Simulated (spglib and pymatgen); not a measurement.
**K(Cu2As)2 structure problem**

A powder of K(Cu2As)2 is trigonal.

Simulated powder pattern, Cu Kα1, λ = 1.54056 Å (kinematic, ideal powder, no thermal factors, no anomalous dispersion; the 18 strongest lines at most, above 1 %, up to 2θ = 90°):

| 2θ (°) | I/Imax (%) |
|---|---|
| 10.25 | 100 |
| 28.73 | 8.6 |
| 30.58 | 4.4 |
| 31.09 | 9.4 |
| 35.08 | 22 |
| 37.65 | 6.3 |
| 43.29 | 34 |
| 44.29 | 55 |
| 45.59 | 16 |
| 52.73 | 13 |
| 55.10 | 10 |
| 57.71 | 4.7 |
| 63.66 | 10 |
| 71.26 | 4.9 |
| 78.71 | 4.7 |
| 80.82 | 9.8 |
| 81.52 | 8.2 |
| 87.87 | 5.5 |

Problem. Index the lines and give the lattice centring and cell parameters.

Solution. Centring R, a = b = 4.0869 Å, c = 25.8668 Å, α = β = 90.00°, γ = 120.00°. Lines: 10.25° (0003), 28.73° (1 0 -1 4), 30.58° (0 1 -1 5), 31.09° (0009), 35.08° (1 0 -1 7), 37.65° (0 1 -1 8), 43.29° (1 0 -1 10), 44.29° (1 1 -2 0), 45.59° (1 1 -2 3), 52.73° (1 0 -1 13), 55.10° (1 1 -2 9), 57.71° (0 2 -2 7), 63.66° (0 2 -2 10), 71.26° (0 2 -2 13), 78.71° (0 1 -1 20), 80.82° (2 1 -3 10), 81.52° (3 0 -3 0), 87.87° (2 1 -3 13). The structure behind the pattern has space group R-3m, hexagonal axes (No. 166); the lines alone need not fix it.

The structure is the DFT-relaxed one (GGA, GGA+U or r2SCAN) of Materials Project entry mp-8608. By spglib and pymatgen, symprec 0.01 Å.
